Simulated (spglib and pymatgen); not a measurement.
ScGa₃ in Pm-3m

Space group Pm-3m (No. 221); a = 4.082 Å, b = 4.082 Å, c = 4.082 Å, α = 90.00°, β = 90.00°, γ = 90.00°

```
atom  site  symmetry       x       y       z
----  ----  --------  ------  ------  ------
Sc      1a      m-3m  0.0000  0.0000  0.0000
Ga      3c    4/mm.m  0.0000  0.5000  0.5000
```

The cell is strained by -3 % along [010]; perpendicular directions and fractional coordinates are kept.

### Question
Which space group has the crystal after this change?

### Answer
Tetragonal, point group 4/mmm (order 16, from 48), Pearson symbol tP4. Geometry alone; nothing is said of energy. Sites in one of the equivalent settings:

Space group P4/mmm (No. 123); a = b = 4.0818 Å, c = 3.9593 Å, α = β = γ = 90.00°

```json
[
 {"atom": "Sc", "site": "1a", "symmetry": "4/mmm", "x": "0.0000", "y": "0.0000", "z": "0.0000"},
 {"atom": "Ga", "site": "2e", "symmetry": "mmm.", "x": "0.0000", "y": "0.5000", "z": "0.5000"},
 {"atom": "Ga", "site": "1c", "symmetry": "4/mmm", "x": "0.5000", "y": "0.5000", "z": "0.0000"}
]
```

Structure: Materials Project mp-932, relaxed with DFT. By spglib and pymatgen, symprec 0.01 Å.
